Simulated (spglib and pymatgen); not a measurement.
Space group Pnma (No. 62); a = 7.529 Å, b = 4.584 Å, c = 8.102 Å, α = β = γ = 90.00°

```csv
atom,site,symmetry,x,y,z
Na,4c,.m.,0.0157,0.2500,0.8279
Sn,4c,.m.,0.1621,0.2500,0.4359
Au,4c,.m.,0.2941,0.2500,0.1232
```

Q: Do the factor-group analysis of the Γ-point phonons.

A: Point group mmm, 12 atoms in the primitive cell, 36 modes. Γ = 6Ag + 3B1g + 6B2g + 3B3g + 3Au + 6B1u + 3B2u + 6B3u. Acoustic: B1u + B2u + B3u. IR active: 5B1u + 2B2u + 5B3u. Raman active: 6Ag + 3B1g + 6B2g + 3B3g. Silent: 3Au. (Labels as in phonopy's character tables, standard setting.)

The structure is the DFT-relaxed one (GGA, GGA+U or r2SCAN) of Materials Project entry mp-11253. (spglib and pymatgen; tolerance 0.01 Å.)
